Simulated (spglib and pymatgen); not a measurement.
```yaml
crystal:
  lattice:
    - [9.86617, 0.00000, 0.00000]
    - [-4.93309, 8.54435, 0.00000]
    - [0.00000, 0.00000, 6.14413]
  atoms:
    - { symbol: Sm, position: [0.37763, 0.22844, 0.73721] }
    - { symbol: Sm, position: [0.14919, 0.37763, 0.23721] }
    - { symbol: Sm, position: [0.77156, 0.14919, 0.73721] }
    - { symbol: Sm, position: [0.62237, 0.77156, 0.23721] }
    - { symbol: Sm, position: [0.85081, 0.62237, 0.73721] }
    - { symbol: Sm, position: [0.22844, 0.85081, 0.23721] }
    - { symbol: Mn, position: [0.00000, 0.00000, 0.52951] }
    - { symbol: Mn, position: [0.00000, 0.00000, 0.02951] }
    - { symbol: Al, position: [0.66667, 0.33333, 0.15992] }
    - { symbol: Al, position: [0.33333, 0.66667, 0.65992] }
    - { symbol: S, position: [0.66667, 0.33333, 0.52456] }
    - { symbol: S, position: [0.33333, 0.66667, 0.02456] }
    - { symbol: S, position: [0.24159, 0.14291, 0.30416] }
    - { symbol: S, position: [0.09868, 0.24159, 0.80416] }
    - { symbol: S, position: [0.85709, 0.09868, 0.30416] }
    - { symbol: S, position: [0.75841, 0.85709, 0.80416] }
    - { symbol: S, position: [0.90132, 0.75841, 0.30416] }
    - { symbol: S, position: [0.14291, 0.90132, 0.80416] }
    - { symbol: S, position: [0.52066, 0.09508, 0.00866] }
    - { symbol: S, position: [0.42558, 0.52066, 0.50866] }
    - { symbol: S, position: [0.90492, 0.42558, 0.00866] }
    - { symbol: S, position: [0.47934, 0.90492, 0.50866] }
    - { symbol: S, position: [0.57442, 0.47934, 0.00866] }
    - { symbol: S, position: [0.09508, 0.57442, 0.50866] }
```

Task: Give the reciprocal lattice vectors (with 2π) and the volume of the Brillouin zone.

Result: rows in 1/Å:
```
0.6368  0.3677  0.0000
0.0000  0.7354  0.0000
0.0000  0.0000  1.0226
```

Zone volume 0.4789 Å⁻³.

Task: How many irreducible k-points remain of a Γ-centred 5×5×7 mesh, with time reversal?

Result: 20 of 175.

Structure: Materials Project mp-867965, relaxed with DFT. Worked out with spglib and pymatgen to 0.01 Å.
